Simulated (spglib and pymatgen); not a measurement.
Space group Cmcm (No. 63); a = 4.140 Å, b = 14.326 Å, c = 14.436 Å, α = β = γ = 90.00°

```csv
atom,site,symmetry,x,y,z
Rb,4c,m2m,0.0000,0.1103,0.2500
Dy,8f,m..,0.0000,0.3660,0.0638
Cu,4c,m2m,0.0000,0.1632,0.7500
Se,4c,m2m,0.0000,0.4295,0.2500
Se,8f,m..,0.0000,0.7383,0.1090
Se,4a,2/m..,0.0000,0.0000,0.0000
```

### Question
Decompose the zone-centre vibrations into irreducible representations and say which are IR or Raman active.

### Answer
Point group mmm, 16 atoms in the primitive cell, 48 modes. Γ = 7Ag + 5B1g + 2B2g + 7B3g + 3Au + 9B1u + 9B2u + 6B3u. Acoustic: B1u + B2u + B3u. IR active: 8B1u + 8B2u + 5B3u. Raman active: 7Ag + 5B1g + 2B2g + 7B3g. Silent: 3Au. (Labels as in phonopy's character tables, standard setting.)

The structure is the DFT-relaxed one (GGA, GGA+U or r2SCAN) of Materials Project entry mp-16118. Worked out with spglib and pymatgen to 0.01 Å.
